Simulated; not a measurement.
## Ge (diamond structure), cut as (110) film, 6 layers, monohydride, Ge12H4: gap against strain

These are PBE (plane waves to 420 eV, PAW) values and carry that method's errors.

Model cells with vacuum, atoms relaxed in the symmetry of the start, in-plane lattice strained and held; no spin polarisation, no spin-orbit coupling. All 7 runs at hand. Cells whose bonds changed on relaxing and cells without a resolved gap are not counted.

```
strain ε (%)  Kohn-Sham gap (eV)    fit  residual
------------  ------------------  -----  --------
-4.0                       0.751  0.744     0.007
-2.0                       0.662  0.672    -0.010
0.0                        0.540  0.554    -0.014
1.0                        0.479  0.478     0.001
2.0                        0.417  0.390     0.027
4.0                        0.169  0.180    -0.011
```

Least squares on these 6 rows with a + b·ε + c·ε² gives a = 0.5539, b = -0.07042, c = -0.005735; the standard error (residuals over rows less coefficients) is 0.0200 eV. It is the least of the forms tried; the others: a + b·ε, 0.0497 eV.

Question: One run of the series is withheld: strain ε (%) -1.0. What does the fit predict for it, and what does the run give?

Answer: The fit gives 0.619 eV; the run gives 0.602 eV. The fit is high by 0.017 eV, within twice its standard error.
